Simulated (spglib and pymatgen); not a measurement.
# Al₁₂W: a form to analyse

Input:

```
Al12W
1.0
   -3.76547     3.76547     3.76547
    3.76547    -3.76547     3.76547
    3.76547     3.76547    -3.76547
Al W
12 1
Direct
  0.30761   0.18690   0.49451
  0.69239   0.81310   0.50549
  0.69239   0.18690   0.87929
  0.30761   0.81310   0.12071
  0.49451   0.30761   0.18690
  0.50549   0.69239   0.81310
  0.87929   0.69239   0.18690
  0.12071   0.30761   0.81310
  0.18690   0.49451   0.30761
  0.81310   0.50549   0.69239
  0.18690   0.87929   0.69239
  0.81310   0.12071   0.30761
  0.00000   0.00000   0.00000
```

Problem. Determine the space group and list the independent atoms.

Solution. Cubic, point group m-3, Pearson symbol cI26; the primitive cell holds 13 atoms. Sites, in one of the equivalent choices of origin:

Space group Im-3 (No. 204); a = b = c = 7.5309 Å, α = β = γ = 90.00°

```json
[
 {"atom": "Al", "site": "24g", "symmetry": "m..", "x": "0.0000", "y": "0.1869", "z": "0.3076"},
 {"atom": "W", "site": "2a", "symmetry": "m-3.", "x": "0.0000", "y": "0.0000", "z": "0.0000"}
]
```

Coordinates from mp-11227 of the Materials Project (computed, not measured). Worked out with spglib and pymatgen to 0.01 Å.
